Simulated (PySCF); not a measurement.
Gas-phase reaction: BCl + 3 N + 5 Cl + B₂H₆ → 3 BCl₂NH₂

Method: PySCF energies (xtb for GFN2) plus ideal-gas RRHO corrections (1 bar). † marks an energy on the PBE0/def2-TZVP geometry and frequencies; other levels use their own. Open shells (unrestricted): N (multiplicity 4), Cl (multiplicity 2); the rest are closed-shell singlets. GFN2 has no spin-polarisation term. Spin-orbit splitting is ignored; it lowers the true energy and changes the entropy of Cl. BCl₂NH₂: computed as isolated molecules; such fragments, hydroxides, amides, oligomers or adducts are transient or little studied in the gas.

M06-2X/def2-TZVP† gives ΔH°(298 K) = -3508 kJ.

Task: What do ωB97M-V/def2-TZVP†, r2SCAN/def2-TZVP†, GFN2-xTB give?

Result: ωB97M-V/def2-TZVP†: -3530 kJ; r2SCAN/def2-TZVP†: -3507 kJ; GFN2-xTB: -4307 kJ. For scale, ΔH°(298 K) is -3508 kJ at this level, -3530 kJ at ωB97M-V/def2-TZVP†, and runs from -4307 to -2244 kJ over the 20 levels computed.
